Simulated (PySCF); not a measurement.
Gas-phase reaction: SnI4 + H2 → SnI2 + 2 HI

Method: PySCF energies plus ideal-gas RRHO corrections (1 bar). † marks an energy on the PBE0/def2-TZVP geometry and frequencies; other levels use their own. MP2 freezes the core. All species are closed-shell singlets. I, Sn: scalar-relativistic def2 core potential, no spin-orbit coupling. MP2 isn't extrapolated to the basis-set limit.

PBE/def2-SVP gives ΔH°(298 K) = 119 kJ.

Question: What do ωB97M-V/def2-TZVP†, PBE0/def2-TZVP, MP2/def2-TZVPP† give?

Answer: ωB97M-V/def2-TZVP†: 157 kJ; PBE0/def2-TZVP: 144 kJ; MP2/def2-TZVPP†: 175 kJ. For scale, ΔH°(298 K) is 119 kJ at this level, 157 kJ at ωB97M-V/def2-TZVP†, and runs from -12 to 178 kJ over the 17 levels computed († marks an energy on the PBE0/def2-TZVP geometry).
